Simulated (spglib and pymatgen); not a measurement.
```cif
data_Br4Co2O6Sb4
_chemical_formula_sum 'Co2 Sb4 Br4 O6'
_space_group_name_H-M_alt 'P-1'
_space_group_IT_number 2
_space_group_name_Hall '-P 1'
_cell_length_a 5.29678
_cell_length_b 8.16987
_cell_length_c 8.56272
_cell_angle_alpha 87.377
_cell_angle_beta 82.515
_cell_angle_gamma 82.655
loop_
_space_group_symop_operation_xyz
  'x, y, z'
  '-x, -y, -z'
loop_
_atom_site_label
_atom_site_type_symbol
_atom_site_symmetry_multiplicity
_atom_site_Wyckoff_symbol
_atom_site_fract_x
_atom_site_fract_y
_atom_site_fract_z
_atom_site_occupancy
Co1 Co 2 i 0.02215 0.28785 0.99120 1
Sb1 Sb 2 i 0.59470 0.03530 0.81580 1
Sb2 Sb 2 i 0.44055 0.52285 0.19360 1
Br1 Br 2 i 0.85730 0.21770 0.27390 1
Br2 Br 2 i 0.26380 0.29980 0.64200 1
O1 O 2 i 0.28400 0.08640 0.98360 1
O2 O 2 i 0.27035 0.75315 0.13160 1
O3 O 2 i 0.73645 0.53175 0.01390 1
```

**Question.** Do the factor-group analysis of the Γ-point phonons.

**Answer.** Point group -1, 16 atoms in the primitive cell, 48 modes. Γ = 24Ag + 24Au. Acoustic: 3Au. IR active: 21Au. Raman active: 24Ag. Silent: none. (Labels as in phonopy's character tables, standard setting.)

The structure is the DFT-relaxed one (GGA, GGA+U or r2SCAN) of Materials Project entry mp-550763. By spglib and pymatgen, symprec 0.01 Å.
